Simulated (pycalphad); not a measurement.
## Phase fractions of Zn-5.8Sn (at.%)

Source of the numbers: pycalphad with the COST 507 light-alloy database (1999); pressure 1 atm. The database dates from 1999; later assessments differ in places, in temperatures and in the compounds included. Phase fractions are per mole of atoms.

```tsv
T (K)	liquid	hcp (Zn)	bct (Sn)
675	1.000	-	-
650	0.372	0.628	-
625	0.137	0.863	-
600	0.106	0.894	-
575	0.091	0.909	-
550	0.082	0.918	-
525	0.075	0.925	-
500	0.070	0.930	-
475	0.067	0.933	-
450	-	0.942	0.058
425	-	0.942	0.058
400	-	0.942	0.058
375	-	0.942	0.058
350	-	0.942	0.058
325	-	0.942	0.058
300	-	0.942	0.058
```
